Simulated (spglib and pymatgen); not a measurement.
```
CELL_PARAMETERS angstrom
      4.73356    -2.74758     0.00000
      4.73356     2.74758     0.00000
      0.00000     0.00000     5.18543
ATOMIC_POSITIONS crystal
  Mn 0.16491 0.83509 0.96058
  Mn 0.83509 0.16491 0.46058
  Zn 0.49775 0.83155 0.47294
  Zn 0.50225 0.16845 0.97294
  Zn 0.16845 0.50225 0.47294
  Zn 0.83155 0.49775 0.97294
  N  0.47010 0.83486 0.86128
  N  0.52990 0.16514 0.36128
  N  0.16514 0.52990 0.86128
  N  0.83486 0.47010 0.36128
  N  0.13992 0.86008 0.31543
  N  0.86008 0.13992 0.81543
```

Q: Compute the reciprocal basis b1, b2, b3 (a_i·b_j = 2π δ_ij).

A: rows in 1/Å:
```
 0.6637  -1.1434   0.0000
 0.6637   1.1434   0.0000
 0.0000   0.0000   1.2117
```

Zone volume 1.839 Å⁻³.

Q: Reduce the Γ-centred 7×7×7 Monkhorst–Pack mesh by symmetry and time reversal: how many points are left?

A: 64 of 343.

Structure: Materials Project mp-1029354, relaxed with DFT. By spglib and pymatgen, symprec 0.01 Å.
